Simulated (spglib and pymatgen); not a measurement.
Space group Pbam (No. 55); a = 5.7691 Å, b = 11.1337 Å, c = 3.2162 Å, α = β = γ = 90.00°

```csv
atom,site,symmetry,x,y,z
Sc,4g,..m,0.1304,0.1495,0.0000
Co,4g,..m,0.1358,0.4100,0.0000
B,4h,..m,0.2892,0.3139,0.5000
B,4h,..m,0.3651,0.4689,0.5000
B,4h,..m,0.3867,0.0482,0.5000
B,4h,..m,0.4784,0.1941,0.5000
```

### Question
Do the factor-group analysis of the Γ-point phonons.

### Answer
Point group mmm, 24 atoms in the primitive cell, 72 modes. Γ = 12Ag + 12B1g + 6B2g + 6B3g + 6Au + 6B1u + 12B2u + 12B3u. Acoustic: B1u + B2u + B3u. IR active: 5B1u + 11B2u + 11B3u. Raman active: 12Ag + 12B1g + 6B2g + 6B3g. Silent: 6Au. (Labels as in phonopy's character tables, standard setting.)

The structure is the DFT-relaxed one (GGA, GGA+U or r2SCAN) of Materials Project entry mp-1191630. By spglib and pymatgen, symprec 0.01 Å.
